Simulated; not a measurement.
A user runs the unnamed code on Si2W (Cmcm, 6 atoms in the cell) and asks whether the run is sound. The aim is a self-consistent single point with DFT, PBE, plane waves, default PAW files.

Input:

Input for the unnamed code:
```yaml
crystal:
  lattice:
    - [1.72774400, -6.81833700, 0.00000000]
    - [1.72774400, 6.81833700, 0.00000000]
    - [0.00000000, 0.00000000, 3.39990400]
  atoms:
    - { symbol: Si, position: [0.93900000, 0.06100000, 0.25000000] }
    - { symbol: Si, position: [0.06100000, 0.93900000, 0.75000000] }
    - { symbol: Si, position: [0.25000000, 0.75000000, 0.25000000] }
    - { symbol: Si, position: [0.75000000, 0.25000000, 0.75000000] }
    - { symbol: W, position: [0.60400000, 0.39600000, 0.25000000] }
    - { symbol: W, position: [0.39600000, 0.60400000, 0.75000000] }
basis:
  ecutwfc: 125.0
kpoints:
  mp_grid: { grid: [7, 7, 7], shift: [0.5, 0.5, 0.5] }
hamiltonian:
  xc: pbe
  pseudopotentials: { kind: paw }
scf:
  occupations: { method: cold, width: 0.1 }
output:
  forces: true
  eigenvalues: true
  stress: true
```

The program printed (abridged):

```
WARN basis.ecutwfc = 125 eV is below the records' recommended cutoff, and the density's cutoff is lower with it unless basis.ecutrho_ratio is high enough to …
WARN dft: RAYON_NUM_THREADS=1 ignored (pool sized by the plan → 1); use --threads N
basis.fft_grid_basis auto: the FFT boxes are laid along the combinations [[1, 1, 0], [0, 1, 0], [0, 0, 1]] of the cell's own vectors, 3.455, 7.034 and 3.400 Å …
Pseudopotentials: kind: paw
Pseudopotential: Si, paw, valence charge 4
Pseudopotential: W, paw, valence charge 14
Crystal: 6 atoms, lattice volume = 80.104 Å³
Basis set: ecut = 125 eV, 245 PW (Γ), FFT grids on a1+a2, a2, a3, exchange–correlation on 30×54×30 points (8 copies of the dense FFT grid, shifted against one another)
Bands: 28, of which v1, the nominal top of the filled ones, is band 22 counted from 1 (21 counted from 0)
Symmetry: 8 space group operations
Space group: Cmcm (ITA 63), of the structure as read, at distance tolerance 4.3e-5 Å
k-points: 64 of 343
Initial density: superposition of atomic densities (neutral atoms: chi_scale 0, normalization atom), corrected by the library's trained network
Initial wavefunctions: pseudopotential atomic-orbital guess
Eigensolver: davidson
Functional: x = pbe(κ = 0.804, μ = 0.2195149727645171), c = pbe(β = 0.06672455060314922)
SCF iter   1: F=—  HF=-23242.865355 eV  |F-HF|=—  |Δ(HF+E_count)|=         —  Δρ=2.09e-1  dr2=3.43e1  ethr=1.77e-3  ⟨swp⟩=6.1  Hψ=8336  notcnv=0
all-band conjugate gradients solve this SCF's bands
preconditioner: auto → Kerker (q_TF=auto, 2.469 Å⁻¹)
SCF iter   2: F=—  HF=-23231.613236 eV  |F-HF|=—  |Δ(HF+E_count)|=    1.13e1  S|Δr|=    0.00e0  Δρ=1.20e-1  dr2=8.15e0  ethr=1.77e-3  ⟨swp⟩=3.0  Hψ=4291  notcnv=0  defer=74
   [... lines left out ...]
SCF iter   8: F=-23227.240382 eV  HF=-23227.240382 eV  |F-HF|=4.38e-8  |Δ(HF+E_count)|=   3.49e-7  S|Δr|=    0.00e0  Δρ=8.27e-6  dr2=7.32e-8  ethr=2.27e-10  ⟨swp⟩=7.8  Hψ=7754  notcnv=0
the search or the solves at the SCF's close seem to have found levels that the self-consistency loop had missed (the run counts 1) …
SCF 1 converged in 8 iterations: F = -23227.240382 eV  dr2 = 7.32e-8
Stability not checked (fill_not_monotonic)
Free energy (F): -23227.240382 eV
Internal energy: -23227.237873 eV  (E = F + TS)
E sigma→0 (E₀):  -23227.239546 eV
Entropy (-TS):   -0.002509 eV (-0.418 meV/atom)
Fermi energy:    18.024622 eV
--- Forces (eV/Å), atoms counted from 1 ---
  atom   1  Si     0.00000000     0.04626960     0.00000000
  atom   2  Si     0.00000000    -0.04626960     0.00000000
  atom   3  Si     0.00000000    -0.00532123     0.00000000
   [... lines left out ...]
  atom   6  W      0.00000000     1.10457346     0.00000000
--- Stress (GPa, compression-positive) ---
       22.927468       0.000000       0.000000
        0.000000      -7.269751       0.000000
        0.000000       0.000000      25.262912
  P = ⅓ Tr σ = 13.6402 GPa (136.402 kbar)
  The stress holds the Pulay correction. Without it, at fixed plane waves, as pw.x and ABINIT print it: P = -374.6620 GPa
```

Question: Is this run sound? If not, what is wrong?

Answer: The run is not sound. The fault is a basis or grid far too coarse for these potentials. The error of an incomplete plane-wave basis or grid does not cancel at such settings. To fix it, restore the cutoff that the potentials need and check convergence. The run converged in 8 iterations without an error; against the sound input the free energy rises by 14.0 eV/atom, the pressure goes from 15.57 to 13.64 GPa and the largest force goes from 1.724 to 1.105 eV/Å. At a fixed set of plane waves, without the program's Pulay estimate, the pressure is -374.66 GPa against 15.52 GPa.

The sound input it was made from differs as follows (other fixes are possible):
```diff
-basis:
-  ecutwfc: 125.0
```

With that input, the run converged in 6 iterations: free energy E − TS (on the zero of these files) -23311.5108 eV; Fermi level (on the code's own zero) 17.60 eV; pressure 15.57 GPa; largest force (vector length) 1.724 eV/Å (DFT, PBE, plane waves, default PAW files).

On the sound input: the starting cell was generated: these elements placed on a structure prototype, without a prior relaxation; it need not be a known phase or ordering of this composition. Its lattice was rescaled by a random factor within 2.5 % of one. Spin-orbit coupling is off. Spin polarisation is off. With a pressure of about 16 GPa the cell is away from its equilibrium volume at this level. Forces in this geometry exceed 1 eV/Å. The unnamed code's pressure includes its estimate of the finite-basis (Pulay) stress.
